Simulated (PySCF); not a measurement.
Gas-phase reaction: 2 GeF₂ + 5 GeH₃F ⇌ 2 Ge₂H₆ + 3 GeHF₃

Energies from PySCF, thermal terms from the rigid-rotor harmonic-oscillator model, ideal gas at 1 bar. † marks an energy on the PBE0/def2-TZVP geometry and frequencies; other levels use their own. MP2 freezes the core. All species are closed-shell singlets. Ge: all electrons, no relativistic terms. GeHF₃: computed as isolated molecules; such fragments, hydroxides, amides, oligomers or adducts are transient or little studied in the gas. MP2 isn't extrapolated to the basis-set limit.

MP2/def2-SVP† gives ΔH°(298 K) = -232 kJ.

**Question.** What do HF/def2-TZVP†, PBE0/def2-TZVP, r2SCAN/def2-TZVP† give?

**Answer.** HF/def2-TZVP†: -163 kJ; PBE0/def2-TZVP: -190 kJ; r2SCAN/def2-TZVP†: -206 kJ. For scale, ΔH°(298 K) is -232 kJ at this level, -157 kJ at ωB97M-V/def2-TZVP†, and runs from -235 to -61 kJ over the 19 levels computed.
